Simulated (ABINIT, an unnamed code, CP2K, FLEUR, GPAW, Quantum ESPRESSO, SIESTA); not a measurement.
# BiSb (P1, 2 atoms in the cell) computed with different codes at matched settings

Self-consistent single point.

```yaml
crystal:
  lattice:
    - [2.22629, 1.28535, 3.97515]
    - [-2.22629, 1.28535, 3.97515]
    - [0.00000, -2.57070, 3.97515]
  atoms:
    - { symbol: Sb, position: [0.75034, 0.79988, 0.77507] }
    - { symbol: Bi, position: [0.24965, 0.20011, 0.22492] }
```

All programs got the same cell, k-point mesh and kind of occupations (in the unnamed code's words: kpoints.mp_grid.grid = 6 6 6; scf.occupations.method = gaussian; scf.occupations.width = 0.272 eV); potentials, basis and cutoffs are each program's usual ones.

```json
[
 {"code": "unnamed code", "model": "LDA (PW92), PAW files made with PBE", "pressure (GPa)": "0.23", "largest force (eV/Å)": "1.503", "k-points": "112", "cutoff": "default"},
 {"code": "SIESTA", "model": "LDA PW92, numerical atomic orbitals TZP, PseudoDojo LDA standard norm-conserving potentials (rewritten from UPF to PSML)", "pressure (GPa)": "1.03", "largest force (eV/Å)": "1.845", "k-points": "132", "cutoff": "grid 400 Ry"},
 {"code": "ABINIT", "model": "LDA (PW92), norm-conserving pseudopotentials (PseudoDojo nc-sr-04 LDA standard)", "pressure (GPa)": "0.18", "largest force (eV/Å)": "1.504", "k-points": "112", "cutoff": "42 Ha"},
 {"code": "FLEUR", "model": "LDA (Vosko-Wilk-Nusair), all-electron FLAPW (FLEUR), scalar-relativistic valence", "pressure (GPa)": "–", "largest force (eV/Å)": "1.524", "k-points": "112", "cutoff": "Kmax 4.1 1/bohr"},
 {"code": "Quantum ESPRESSO", "model": "LDA (PZ), PSlibrary PAW (LDA) pseudopotentials", "pressure (GPa)": "-0.04", "largest force (eV/Å)": "1.531", "k-points": "112", "cutoff": "50 Ry"},
 {"code": "GPAW", "model": "LDA (Perdew-Wang 92), GPAW PAW datasets LDA (gpaw-data 1.0.1)", "pressure (GPa)": "-0.06", "largest force (eV/Å)": "1.469", "k-points": "112", "cutoff": "550 eV"},
 {"code": "CP2K", "model": "LDA (Pade form), GPW, DZVP-MOLOPT-SR-GTH basis, GTH-PADE potentials (GTH_POTENTIALS)", "pressure (GPa)": "0.38", "largest force (eV/Å)": "1.476", "k-points": "112", "cutoff": "grid 400 Ry"}
]
```

A dash marks a value that a program does not give, or that is left out as unsure.

No clean gap comes from the unnamed code, SIESTA, ABINIT, Quantum ESPRESSO, GPAW and CP2K: levels at the Fermi energy touch, overlap or are partly filled at this smearing.

The spread over the programs that give each value: pressure within 1.09 GPa; largest force within 0.376 eV/Å.

The starting cell comes from a database of computed structures (which also holds hypothetical and non-ambient phases and stackings), without a prior relaxation at this level. Its atoms were displaced at random from the sites of space group no. 160. On the unnamed code's run: Spin-orbit coupling is off. In the base run, forces exceed 1 eV/Å. The run gives no clean gap (levels at the Fermi energy touch, overlap or are partly filled at this smearing), which alone does not show that the compound is a metal.

**Question.** Why do the programs differ, and what cannot be compared?

**Answer.** Differences of this kind can come from the potentials, where these differ, and from what each basis and cutoff leave unconverged. The valence holds different numbers of electrons (unnamed code 30, SIESTA 30, ABINIT 30, FLEUR 30, Quantum ESPRESSO 20, GPAW 30, CP2K 10). The zero of total energies and Fermi levels follows the potentials and each program's conventions, so they are not compared here. SIESTA and CP2K use small atom-centred bases, whose incompleteness enters pressures, forces and empty levels differently from a plane-wave cutoff. FLEUR treats all electrons, but the usual bases taken here (sphere radii, linearisation, local orbitals, empty states) were not tested for convergence, so the values are no reference for the others. The unnamed code's pressure is given at a fixed set of plane waves, as the other plane-wave codes print theirs. The same LDA comes in different parametrisations, which differ slightly. The programs reduce the same mesh by symmetry to different extents, which changes the work and not the result. In the force vectors, SIESTA (by 0.349) lies more than 0.08 eV/Å from the median of the plane-wave programs.

Left out of this page: Elk (not drawn, or without a comparable value).

Keys are those of the unnamed code.
